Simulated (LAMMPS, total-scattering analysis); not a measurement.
# The surroundings of Cu by a first difference

Two samples of Cu56Zr44 (Cu 55.7, Zr 44.3 atom %; 1920 K, zero pressure; ρ₀ = 0.0541 Å⁻³) differ only in the isotope of Cu: 65Cu (b = 10.204 fm) and 63Cu (b = 6.477 fm). Other lengths: Zr 7.16 fm. The data are simulated by classical molecular dynamics (LAMMPS) with the Finnis-Sinclair Cu-Zr potential (Mendelev, file CuZr_mm.eam.fs of the LAMMPS distribution). The average runs over 8.0 ps of 300 atoms, so shells between rare elements are rough. It is a liquid; how it was made: 300 atoms placed at random at 6.83 g/cm^3, melted at 2870 K for 8 ps, cooled at 200 K/ps. Whether this temperature lies above the real melting point isn't tested here; fast cooling can keep a melt undercooled. The partials come from the cell's reciprocal vectors below 4 Å⁻¹ and from g(r) above; absorption, incoherent and inelastic scattering are left out. F(Q) = Σ ci cj bi bj (Sij − 1), in barn per steradian and atom:

```
Q (Å⁻¹)    65Cu    63Cu  difference
    0.6  -0.651  -0.426      -0.225
    0.9  -0.676  -0.429      -0.247
    1.2  -0.686  -0.426      -0.261
    1.5  -0.656  -0.419      -0.238
    1.8  -0.640  -0.388      -0.251
    2.1  -0.521  -0.264      -0.257
    2.4   0.140   0.171      -0.031
    2.7   0.781   0.470       0.311
    3.0   0.362   0.165       0.197
    3.3  -0.031  -0.062       0.031
    3.6  -0.192  -0.131      -0.061
    3.9  -0.213  -0.118      -0.095
    4.2  -0.139  -0.059      -0.080
    4.5  -0.005   0.020      -0.025
    4.8   0.089   0.060       0.029
    5.1   0.076   0.041       0.035
    5.4   0.043   0.015       0.028
    5.7   0.027   0.005       0.022
    6.0  -0.018  -0.015      -0.002
    6.3  -0.046  -0.026      -0.020
    6.6  -0.028  -0.010      -0.018
    6.9  -0.009  -0.001      -0.008
    7.2   0.002   0.002       0.000
    7.5   0.022   0.012       0.010
    7.8   0.019   0.011       0.009
    8.1   0.002   0.001       0.001
    8.4  -0.007  -0.006      -0.001
    8.7  -0.006  -0.005      -0.001
    9.0  -0.003  -0.001      -0.001
    9.3  -0.006  -0.002      -0.003
    9.6  -0.001   0.000      -0.001
    9.9   0.003   0.002       0.001
   10.2   0.006   0.004       0.002
   10.5   0.003   0.001       0.002
   10.8  -0.004  -0.003      -0.001
```

The first difference in real space, ΔG(r), in barn (from the pair functions, so without the broadening of a finite Q range):

```csv
r (Å),first difference G(r)
1.86,-0.319
1.94,-0.295
2.02,-0.253
2.10,-0.192
2.18,-0.134
2.26,-0.045
2.34,0.080
2.42,0.219
2.50,0.310
2.58,0.357
2.66,0.397
2.74,0.366
2.82,0.334
2.90,0.249
2.98,0.161
3.06,0.102
3.14,0.059
3.22,-0.012
3.30,-0.046
3.38,-0.087
3.46,-0.098
3.54,-0.114
3.62,-0.119
3.70,-0.132
3.78,-0.114
3.86,-0.124
3.94,-0.121
4.02,-0.095
4.10,-0.078
4.18,-0.044
4.26,-0.038
4.34,-0.011
4.42,0.006
4.50,0.022
4.58,0.026
4.66,0.041
4.74,0.051
4.82,0.039
4.90,0.063
4.98,0.057
5.06,0.045
```

Q: What does the difference say of the neighbours of Cu?

Pairs without Cu cancel. ΔG(r) = Σ W [g(r) − 1] with W = 2 c(Cu) c(j) b(j) Δb, and c(Cu)² (b₁² − b₂²) for Cu–Cu: Cu–Cu 0.1926, Cu–Zr 0.1317 barn. At small r, ΔG → −ΣW = -0.324; in this finite cell the Cu–Cu term carries (N − 1)/N with N = 167 atoms of Cu, which gives -0.323.

The first feature holds Cu–Cu (2.51 Å, 5.0 neighbours by the coordinates) and Cu–Zr (2.78 Å, 6.2 neighbours by the coordinates) together, so its area gives only their weighted sum.

Shells of Cu from the coordinates: Cu–Cu at 2.51 Å, 5.0 neighbours to 3.44 Å, a soft count; Cu–Zr at 2.78 Å, 6.2 neighbours to 3.94 Å, a soft count (first peaks with a usable minimum only).

Measured cost: 14 s on 1 thread of Intel Xeon Platinum 8488C (Sapphire Rapids), shared host (LAMMPS, dynamics of 13972 steps in all, Zr133Cu167, 300 atoms).

[Logs are printed without paths, hosts, clocks, repeated set-up lines and the standing remarks that a program may print on its own settings, such as how far it seeks lower states.]
